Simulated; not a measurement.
A run for the program: R-PBE/def2-TZVPPD on CH4O (SMILES CO) with ghost functions. Files ending in .json are basis or fitting sets from the Basis Set Exchange.

Input for the program:
```yaml
crystal:
  periodic: [false, false, false]
  atoms:
    - {symbol: C, position_ang: [-0.34721479, 0.45845580, 4.33582318]}
    - {symbol: O, position_ang: [0.31812407, -0.61321240, 3.69172850]}
    - {symbol: H, position_ang: [0.06788734, 1.43430873, 4.05570425]}
    - {symbol: H, position_ang: [-0.20964651, 0.32535289, 5.40873550]}
    - {symbol: H, position_ang: [-1.42397492, 0.46525302, 4.12689768]}
    - {symbol: H, position_ang: [0.19964829, -0.50944753, 2.73768061]}
basis:
  gaussian:
    orbitals: def2-TZVPPD.json
    ghost_atoms:
      - {symbol: P, position_ang: [-0.42108893, 0.09915335, 0.32329410]}
      - {symbol: H, position_ang: [-1.76833020, 0.27508622, -0.07530665]}
      - {symbol: H, position_ang: [0.04392685, 1.26213549, -0.33703987]}
      - {symbol: H, position_ang: [-0.10115454, -0.77226859, -0.74561368]}
hamiltonian:
  xc: {name: PBE}
scf: {lower_state_search: off}
```

Output:

```
Functional definition: PBE
[...]
these checks for a lower state are left out or cut short: stability, starts, cluster_reference, orbital_swaps, neighbouring_geometries, increment
integrals: 0.13 GiB planned
1061 factors; their error is unknown
mean field: 1.04 GiB planned
mean field evaluation 1: about -3139.4540 eV, gradient 6.0e1 eV
mean field evaluation 2: about -3118.3768 eV, gradient 1.2e2 eV
mean field evaluation 4: about -3146.4540 eV, gradient 8.4e0 eV
mean field evaluation 8: about -3146.5909 eV, gradient 2.5e-2 eV
mean field evaluation 16: about -3146.5707 eV, gradient 1.2e-5 eV
mean field -3146.57073774 eV, -115.6343417898 hartree, gradient 1.2e-6 eV, S^2 0.000000; 0 other end points of the search recorded, 0 dependent functions left out
reference -3146.57077909 eV, -115.6343433094 hartree; 9, 9 occupied and 235, 235 virtual orbitals, 1061 factors
Total energy: -3146.57077909 eV, -115.6343433094 hartree
Checks for a lower state left out: stability, starts, cluster_reference, orbital_swaps, neighbouring_geometries, increment
```

The run converged.

Cost: very roughly 1.5 core-seconds.
